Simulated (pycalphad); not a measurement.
CALPHAD calculation (pycalphad, COST 507 light-alloy database (1999)), 1 atm. The data set is of 1999 and partly superseded. Amounts are mole fractions of atoms.

Task: Give the equilibrium state of Mg-12.7Al (wt.%) at 775 K.

Result: hcp, fraction 0.734, with 8.1 Al wt.%; liquid, fraction 0.266, with 25.3 Al wt.%.

Task: Give the equilibrium state of Mg-12.7Al (wt.%) at 425 K.

Result: hcp, fraction 0.751, with 1.9 Al wt.%; ALMG_GAMMA, fraction 0.249, with 43.9 Al wt.%.

Database names, with the compositions (at.%) that they take in these runs: ALMG_GAMMA: Mg 59 Al 40.
